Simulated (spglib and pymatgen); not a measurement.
# Rb2LiDyCl6: a form to analyse

An unreduced description of a crystal follows.

```
CELL_PARAMETERS angstrom
      3.69651    -3.12620     5.60185
    -12.43832    -2.43015     1.95868
    -15.14362    -8.47964     5.26067
ATOMIC_POSITIONS crystal
  Cl 0.38829 0.73050 0.20709
  Cl 0.88501 0.73050 0.20709
  Cl 0.88501 0.72394 0.71037
  Cl 0.38173 0.72394 0.71037
  Cl 0.38829 0.23378 0.70381
  Cl 0.38173 0.22066 0.21365
  Dy 0.88501 0.22722 0.45873
  Li 0.88501 0.22722 0.95873
  Rb 0.88501 0.22722 0.20873
  Rb 0.88501 0.22722 0.70873
```

Find the space group, the conventional cell and the occupied Wyckoff positions.

Cubic, point group m-3m, Pearson symbol cF40; the primitive cell holds 10 atoms. Sites, in one of the equivalent choices of origin:

Space group Fm-3m (No. 225); a = b = c = 10.471 Å, α = β = γ = 90.00°

```json
[
 {"atom": "Rb", "site": "8c", "symmetry": "-43m", "x": "0.2500", "y": "0.2500", "z": "0.2500"},
 {"atom": "Li", "site": "4b", "symmetry": "m-3m", "x": "0.5000", "y": "0.5000", "z": "0.5000"},
 {"atom": "Dy", "site": "4a", "symmetry": "m-3m", "x": "0.0000", "y": "0.0000", "z": "0.0000"},
 {"atom": "Cl", "site": "24e", "symmetry": "4m.m", "x": "0.0000", "y": "0.0000", "z": "0.2516"}
]
```

The structure is the DFT-relaxed one (GGA, GGA+U or r2SCAN) of Materials Project entry mp-1113980. Worked out with spglib and pymatgen to 0.01 Å.
